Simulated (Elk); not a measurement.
# SrV2P2: which magnetic order is lowest, part 2 of 2

A self-consistent run ends on one state, which hangs on the start. Several orders of SrV2P2 are started in Elk and their energies compared.

Elk 11.2.3 (patched build); PBE; all-electron APW+lo, Dirac cores, scalar-relativistic bands.

So far. Step 2 (Order 1, typed as ferro ++): After 26 cycles the largest moment stands at 0.646 μB.

## Step 3: Start 2: antiferro +-

Another pattern of signs weighs the neighbour shells otherwise.

elk.in

```
tasks
  0

xctype
  20

rgkmax
  7.0

nempty
  12

swidth
  0.003

reducebf
  0.5

epsengy
  1e-05

maxscl
  100

lmaxi
  3

spinpol
  .true.

sppath
  './'

avec
  -3.94249781928 3.94249781928 12.37298558044
  3.94249781928 -3.94249781928 12.37298558044
  3.94249781928 3.94249781928 -12.37298558044

atoms
  3
  'Sr.in'
  1
  0.0000000000 0.0000000000 0.0000000000   0.000000 0.000000 0.000000
  'V.in'
  2
  0.7500000000 0.2500000000 0.5000000000   0.000000 0.000000 -0.045000
  0.2500000000 0.7500000000 0.5000000000   0.000000 0.000000 0.045000
  'P.in'
  2
  0.6380767200 0.6380767200 0.0000000000   0.000000 0.000000 0.000000
  0.3619232800 0.3619232800 0.0000000000   0.000000 0.000000 0.000000

ngridk
  8 8 8
```

Run with:

```sh
$ OMP_NUM_THREADS=4 elk
```

Numbers of over 12 decimals in the logs are rounded to 6 here.

What it wrote:

```text
Warning(gndstate): core states of species 3 leak from the muffin-tin :   0.3082647386E-03

--- INFO.OUT ---
┌─────────────────────────┐
│ Elk code version 11.2.3 │
└─────────────────────────┘

All units are atomic (Hartree, Bohr, etc.)

┌─────────────────────────────────────────────────┐
│ Ground-state run starting from atomic densities │
└─────────────────────────────────────────────────┘

Lattice vectors :
  -3.942497819       3.942497819       12.37298558
   3.942497819      -3.942497819       12.37298558
   3.942497819       3.942497819      -12.37298558

Species : 1 (Sr)
 parameters loaded from : Sr.in
 name : strontium
 nuclear charge    :   -38.00000000
 electronic charge :    38.00000000
 atomic mass :    159721.4892
 muffin-tin radius :    2.600000000
 number of radial points in muffin-tin :   1193
 inner part over the whole radius :   0.9909106339E-02
 number on inner part of muffin-tin    :    847
 approximate nuclear radius :   0.8067967193E-04
 number of mesh points to nuclear radius :    415
 atomic positions (lattice), magnetic fields (Cartesian) :
  1 :   0.00000000  0.00000000  0.00000000    0.00000000  0.00000000  0.00000000

Species : 2 (V)
 parameters loaded from : V.in
 name : vanadium
 nuclear charge    :   -23.00000000
 electronic charge :    23.00000000
 atomic mass :    92860.67382
 muffin-tin radius :    2.400000000
 number of radial points in muffin-tin :    993
 inner part over the whole radius :   0.9920165687E-02
 number on inner part of muffin-tin    :    699
 approximate nuclear radius :   0.6897515165E-04
 number of mesh points to nuclear radius :    327
 atomic positions (lattice), magnetic fields (Cartesian) :
  1 :  -0.25000000  0.25000000  0.50000000    0.00000000  0.00000000 -0.04500000
  2 :   0.25000000 -0.25000000  0.50000000    0.00000000  0.00000000  0.04500000

Species : 3 (P)
 parameters loaded from : P.in
 name : phosphorus
 nuclear charge    :   -15.00000000
 electronic charge :    15.00000000
 atomic mass :    56461.71230
 muffin-tin radius :    2.200000000
 number of radial points in muffin-tin :    793
 inner part over the whole radius :   0.9987340520E-02
 number on inner part of muffin-tin    :    554
 approximate nuclear radius :   0.6081821256E-04
 number of mesh points to nuclear radius :    248
 atomic positions (lattice), magnetic fields (Cartesian) :
  1 :  -0.36192328 -0.36192328  0.00000000    0.00000000  0.00000000  0.00000000
  2 :   0.36192328  0.36192328  0.00000000    0.00000000  0.00000000  0.00000000

Total number of atoms per unit cell :    5
Total muffin-tin volume :    278.6383244
 ratio of muffin-tin to unit cell volume :   0.3622124953

Spin treatment :
 spin-polarised
 global magnetic field (Cartesian) :    0.000000000       0.000000000       0.000000000
 collinear magnetisation in z-direction

Number of Bravais lattice symmetries :   16
Number of crystal symmetries         :   16
Crystal has inversion symmetry
Real symmetric eigensolver will be used

k-point grid :      8     8     8
k-point offset :    0.000000000       0.000000000       0.000000000
k-point set is reduced with full crystal symmetry group
Total number of k-points :       59

Muffin-tin radius times maximum |G+k| :    7.000000000
 using average radius
Maximum |G+k| for APW functions       :    2.966101695
Maximum (1/2)|G+k|²                   :    4.398879632
Maximum |G| for potential and density :    12.00000000
Constant for pseudocharge density :    8
 order of it for each species :   15  15  15
 order of it for pair densities of each species (exact exchange by exxq0 0: 15) :   12  10   8
Radial integration step length :    1

G-vector grid sizes :     54    54    54
Number of G-vectors :    22403

Maximum angular momentum used for
 APW functions            :    8
 outer part of muffin-tin :    6
 inner part of muffin-tin :    3

Number of empty states         :     60
Total number of valence states :    168
Total number of core states    :     68

Third-order local-orbitals added for an l without core states : T
Total number of local-orbitals :     54

Exchange-correlation functional :     20     0     0
 Perdew-Burke-Ernzerhof, Phys. Rev. Lett. 77, 3865 (1996)
 gradient requirement :    1
 generalised gradient approximation (GGA)

Smearing type :    3
 Fermi-Dirac
Smearing width :   0.3000000000E-02
Effective electronic temperature (K) :    947.3250744

Mixing type :    3
 Broyden mixing, J. Phys. A: Math. Gen. 17, L317 (1984)

Kohn-Sham potential initialised from atomic data

┌──────────────────────────────┐
│ Self-consistent loop started │
└──────────────────────────────┘

┌─────────────────┐
│ Loop number : 1 │
└─────────────────┘

Energies :
 Fermi                       :     0.109891
 sum of occupied eigenvalues :     -3372.3833044499
 electron kinetic            :      5878.7414162778
 core electron kinetic       :      5649.9938730099
 Coulomb                     :     -11400.155533444
 Coulomb potential           :     -8926.7806149591
 nuclear-nuclear             :     -733.05538526376
 electron-nuclear            :     -12423.431469531
 Hartree                     :      1756.3313213507
 Madelung                    :     -6936.7652259644
 xc potential                :     -324.21835645752
 xc effective B-field        :    -0.102652
 external B-field            :      0.000000
 exchange                    :     -237.41053707014
 correlation                 :     -5.090491
 electron entropic           :    -0.37795257211434E-02
 total energy                :     -5763.9189246713
 (external B-field energy excluded from total)

Density of states at Fermi energy :    127.0069362
 (states/Hartree/unit cell)

Estimated indirect band gap :   0.5094246128E-03
 from k-point 38 to k-point 56
Estimated direct band gap   :   0.1568969034E-02
 at k-point 59

Charges :
 core                        :    68.00000000
 valence                     :    46.00000000
 interstitial                :    8.308556713
 muffin-tins (core leakage)
  species : 1 (Sr)
   atom 1                    :    35.76666775     (  0.2838994939E-04)
  species : 2 (V)
   atom 1                    :    21.55388264     ( -0.2221808550E-06)
   atom 2                    :    21.55388264     ( -0.2221808550E-06)
  species : 3 (P)
   atom 1                    :    13.40850513     (  0.3117658376E-03)
   atom 2                    :    13.40850513     (  0.3117658376E-03)
 total in muffin-tins        :    105.6914433
 total calculated charge     :    113.9991943
 total charge                :    114.0000000
 error                       :   0.8056837621E-03

Moments :
 interstitial                :   0.9937099640E-17
 muffin-tins
  species : 1 (Sr)
   atom 1                    :  -0.1418808714E-22
  species : 2 (V)
   atom 1                    :    1.632592599
   atom 2                    :   -1.632592599
  species : 3 (P)
   atom 1                    :  -0.6055949858E-20
   atom 2                    :   0.6055949858E-20
 total in muffin-tins        :    0.000000000
 total moment                :   0.9937099640E-17

[... earlier loops left out ...]

┌──────────────────┐
│ Loop number : 24 │
└──────────────────┘

Energies :
 Fermi                       :     0.216117
 sum of occupied eigenvalues :     -3363.4149680489
 electron kinetic            :      5879.5350944688
 core electron kinetic       :      5649.2630554419
 Coulomb                     :     -11399.945192185
 Coulomb potential           :     -8928.2870413826
 nuclear-nuclear             :     -733.05538526376
 electron-nuclear            :     -12421.421323605
 Hartree                     :      1754.5315166836
 Madelung                    :     -6935.8016714938
 xc potential                :     -314.58937588317
 xc effective B-field        :    -0.73645348946753E-01
 external B-field            :      0.000000
 exchange                    :     -237.29918592928
 correlation                 :     -5.094043
 electron entropic           :    -0.32676571508383E-02
 total energy                :     -5762.8065942975
 (external B-field energy excluded from total)

Density of states at Fermi energy :    110.5367781
 (states/Hartree/unit cell)

Estimated indirect band gap :   0.2124582895E-03
 from k-point 9 to k-point 23
Estimated direct band gap   :   0.7538941216E-02
 at k-point 5

Charges :
 core                        :    68.00000000
 valence                     :    46.00000000
 interstitial                :    8.596280585
 muffin-tins (core leakage)
  species : 1 (Sr)
   atom 1                    :    35.89636515     (  0.2810317357E-04)
  species : 2 (V)
   atom 1                    :    21.43946253     ( -0.2221835782E-06)
   atom 2                    :    21.43946253     ( -0.2221835782E-06)
  species : 3 (P)
   atom 1                    :    13.31421461     (  0.3082647386E-03)
   atom 2                    :    13.31421461     (  0.3082647386E-03)
 total in muffin-tins        :    105.4037194
 total calculated charge     :    113.9992100
 total charge                :    114.0000000
 error                       :   0.7899567050E-03

Moments :
 interstitial                :  -0.2801050412E-17
 muffin-tins
  species : 1 (Sr)
   atom 1                    :  -0.3998602273E-22
  species : 2 (V)
   atom 1                    :    1.327747511
   atom 2                    :   -1.327747511
  species : 3 (P)
   atom 1                    :  -0.8162476847E-22
   atom 2                    :   0.8162476847E-22
 total in muffin-tins        :    0.000000000
 total moment                :  -0.2801050412E-17

┌──────────────────────────────┐
│ Self-consistent loop stopped │
└──────────────────────────────┘

Warning : core states of species 3 leak from the muffin-tin :   0.3082647386E-03

Wrote STATE.OUT
```

It took 6.8 min on 4 threads of Arm Neoverse V2, shared host; peak memory 0.44 GiB; 26 min of CPU time.

Spin moment in the muffin-tin sphere by atom:

```
atom  spin moment in the muffin-tin sphere (μB)
 Sr1                                       0.00
  V2                                       1.33
  V3                                      -1.33
  P4                                       0.00
  P5                                       0.00
```

This step gave:

| Quantity | Value |
| --- | --- |
| density of states at the Fermi level | 4.062 states/eV/cell |
| moment between the spheres | 0 μB |
| magnetization | 0 μB |
| final state | antiferromagnetic |

It lies 48.4 meV a seeded atom under the first start, and its largest moment is 1.33 μB against 0.646 μB.

## Step 4: Start 3: no spin polarisation

A run without seeds gives the energy of the state without moments.

Edit elk.in of step 3 so:

```diff
@@ -15,5 +15,2 @@
 
-reducebf
-  0.5
-
 epsengy
@@ -26,5 +23,2 @@
   3
-
-spinpol
-  .true.
 
@@ -45,4 +39,4 @@
   2
-  0.7500000000 0.2500000000 0.5000000000   0.000000 0.000000 -0.045000
-  0.2500000000 0.7500000000 0.5000000000   0.000000 0.000000 0.045000
+  0.7500000000 0.2500000000 0.5000000000   0.000000 0.000000 0.000000
+  0.2500000000 0.7500000000 0.5000000000   0.000000 0.000000 0.000000
   'P.in'
```

Run with:

```sh
$ OMP_NUM_THREADS=4 elk
```

What it wrote:

```text
Warning(gndstate): core states of species 3 leak from the muffin-tin :   0.3077017479E-03

--- INFO.OUT ---
┌─────────────────────────┐
│ Elk code version 11.2.3 │
└─────────────────────────┘

All units are atomic (Hartree, Bohr, etc.)

┌─────────────────────────────────────────────────┐
│ Ground-state run starting from atomic densities │
└─────────────────────────────────────────────────┘

Lattice vectors :
  -3.942497819       3.942497819       12.37298558
   3.942497819      -3.942497819       12.37298558
[...]
atom 2                    :    21.42608906     ( -0.2221838820E-06)
  species : 3 (P)
   atom 1                    :    13.30603408     (  0.3077017479E-03)
   atom 2                    :    13.30603408     (  0.3077017479E-03)
 total in muffin-tins        :    105.3621437
 total calculated charge     :    113.9992076
 total charge                :    114.0000000
 error                       :   0.7923902387E-03

┌──────────────────────────────┐
│ Self-consistent loop stopped │
└──────────────────────────────┘

Warning : core states of species 3 leak from the muffin-tin :   0.3077017479E-03

Wrote STATE.OUT

[key lines of the parts left out:]
total energy                :     -5762.8019519061
```

It took 40 s on 4 threads; peak memory 0.19 GiB; 2.5 min of CPU time.

Numbers from this step:

- density of states at the Fermi level: 5.134 states/eV/cell
- final state: non-magnetic (no spin polarisation)

It lies 14.8 meV a seeded atom over the first start.

## Step 5: Another try

An input with a fault is tried, to see how the program answers.

elk.in

```
tasks
  0

xctype
  20

rgkmax
  7.0

nempty
  12

swidth
  0.003

reducebf
  0.5

epsengy
  1e-05

maxscl
  50

lmaxi
  3

spinpol
  .true.

fsmtype
  1

momfix
  0.000000 0.000000 30.000000

sppath
  './'

avec
  -3.94249781928 3.94249781928 12.37298558044
  3.94249781928 -3.94249781928 12.37298558044
  3.94249781928 3.94249781928 -12.37298558044

atoms
  3
  'Sr.in'
  1
  0.0000000000 0.0000000000 0.0000000000   0.000000 0.000000 0.000000
  'V.in'
  2
  0.7500000000 0.2500000000 0.5000000000   0.000000 0.000000 -0.045000
  0.2500000000 0.7500000000 0.5000000000   0.000000 0.000000 -0.045000
  'P.in'
  2
  0.6380767200 0.6380767200 0.0000000000   0.000000 0.000000 0.000000
  0.3619232800 0.3619232800 0.0000000000   0.000000 0.000000 0.000000

ngridk
  8 8 8
```

Run with:

```sh
$ OMP_NUM_THREADS=4 elk
```

What it wrote:

```text
┌─────────────────────────┐
│ Elk code version 11.2.3 │
└─────────────────────────┘

All units are atomic (Hartree, Bohr, etc.)

┌─────────────────────────────────────────────────┐
│ Ground-state run starting from atomic densities │
└─────────────────────────────────────────────────┘

Lattice vectors :
  -3.942497819       3.942497819       12.37298558
   3.942497819      -3.942497819       12.37298558
   3.942497819       3.942497819      -12.37298558

Species : 1 (Sr)
 muffin-tin radius :    2.600000000
 atomic positions (lattice), magnetic fields (Cartesian) :
  1 :   0.00000000  0.00000000  0.00000000    0.00000000  0.00000000  0.00000000

Species : 2 (V)
 muffin-tin radius :    2.400000000
 atomic positions (lattice), magnetic fields (Cartesian) :
  1 :  -0.25000000  0.25000000  0.50000000    0.00000000  0.00000000 -0.04500000
  2 :   0.25000000 -0.25000000  0.50000000    0.00000000  0.00000000 -0.04500000

Species : 3 (P)
 muffin-tin radius :    2.200000000
 atomic positions (lattice), magnetic fields (Cartesian) :
  1 :  -0.36192328 -0.36192328  0.00000000    0.00000000  0.00000000  0.00000000
  2 :   0.36192328  0.36192328  0.00000000    0.00000000  0.00000000  0.00000000

Total number of atoms per unit cell :    5
Total muffin-tin volume :    278.6383244
 ratio of muffin-tin to unit cell volume :   0.3622124953

Spin treatment :
 spin-polarised
 global magnetic field (Cartesian) :    0.000000000       0.000000000       0.000000000
 collinear magnetisation in z-direction
 fixed spin moment (FSM) calculation, type :    1
  fixing total moment to (Cartesian) :
     0.000000000       0.000000000       30.00000000

Number of Bravais lattice symmetries :   16
Number of crystal symmetries         :   16
Crystal has inversion symmetry
Real symmetric eigensolver will be used

k-point grid :      8     8     8
k-point offset :    0.000000000       0.000000000       0.000000000
k-point set is reduced with full crystal symmetry group
Total number of k-points :       59

Muffin-tin radius times maximum |G+k| :    7.000000000
 using average radius
Maximum |G+k| for APW functions       :    2.966101695
Maximum (1/2)|G+k|²                   :    4.398879632
Maximum |G| for potential and density :    12.00000000
Constant for pseudocharge density :    8
 order of it for each species :   15  15  15
 order of it for pair densities of each species (exact exchange by exxq0 0: 15) :   12  10   8
Radial integration step length :    1

G-vector grid sizes :     54    54    54
Number of G-vectors :    22403

Maximum angular momentum used for
 APW functions            :    8
 outer part of muffin-tin :    6

Number of empty states         :     60
Total number of valence states :    168
Total number of core states    :     68

Third-order local-orbitals added for an l without core states : T
Total number of local-orbitals :     54

Exchange-correlation functional :     20     0     0
 Perdew-Burke-Ernzerhof, Phys. Rev. Lett. 77, 3865 (1996)
 gradient requirement :    1
 generalised gradient approximation (GGA)

Smearing type :    3
 Fermi-Dirac
Smearing width :   0.3000000000E-02
Effective electronic temperature (K) :    947.3250744

Mixing type :    1
 Adaptive linear mixing

Kohn-Sham potential initialised from atomic data

┌──────────────────────────────┐
│ Self-consistent loop started │
└──────────────────────────────┘

[... earlier loops left out ...]

┌──────────────────┐
│ Loop number : 19 │
└──────────────────┘

[key lines of the parts left out:]
total energy                :     -5745.6410727474
```

Elapsed: 5 min, on 4 threads; peak memory 0.44 GiB.

The run was cut off at its time limit.

The fault put into the input: a fixed moment that the cell can't hold.

After 18 loops the RMS change of the potential stands at 6e-01 Ha, and it does not fall steadily.

The target lies far over the moment that the cell wants, so the holding field must grow very large, and the run may not settle; it can even exceed the unpaired electrons that the cell can have.

## Step 6: Energies of the orders

These are free energies at a smearing of 0.0816 eV, so its entropy term is in the differences. They are divided by the number of seeded atoms, so that cells of unlike size compare.

Orders:

```
               start        final state  typed order kept  energy over the lowest (meV a seeded atom)  largest sphere moment (μB)  net moment (μB a primitive cell)  DOS at the Fermi level (states/eV a primitive cell)  mesh matched  CPU time (s)
            ferro ++      ferromagnetic               yes                                       48.36                      0.6456                             1.457                                                4.237           yes          1808
        antiferro +-  antiferromagnetic               yes                                           0                       1.328                                 0                                                4.062           yes          1588
no spin polarisation       non-magnetic                 -                                       63.16                           0                                 0                                                5.134           yes           148
```

## Step 7: Outcome

| Property | Result |
| --- | --- |
| lowest state found | antiferromagnetic (typed antiferro +-) |
| largest site moment | 1.33 μB |
| next state | ferromagnetic, 48.4 meV a seeded atom higher |
| energy gained by spin polarisation | 63.2 meV a seeded atom |

What this shows: The lowest state found is antiferromagnetic, reached from the start antiferro +-, with moments up to 1.33 μB. The next state costs 48 meV a seeded atom. Only 3 starts are shown; other collinear patterns, canted and longer-period orders are not.

[Logs and program files are shortened in this print: banners, set-up blocks, solver, clock and traceback lines can be left out without a mark of their own.]

[Logs are printed without paths, hosts, clocks, repeated set-up lines and the standing remarks that a program may print on its own settings, such as how far it seeks lower states.]

[Hosts, paths, dates, database ids (printed as entryN), source tags and the programs' standing remarks are cut or masked in the printed files.]

[Where a cell is said to come from a database of computed structures, the database is the Materials Project.]
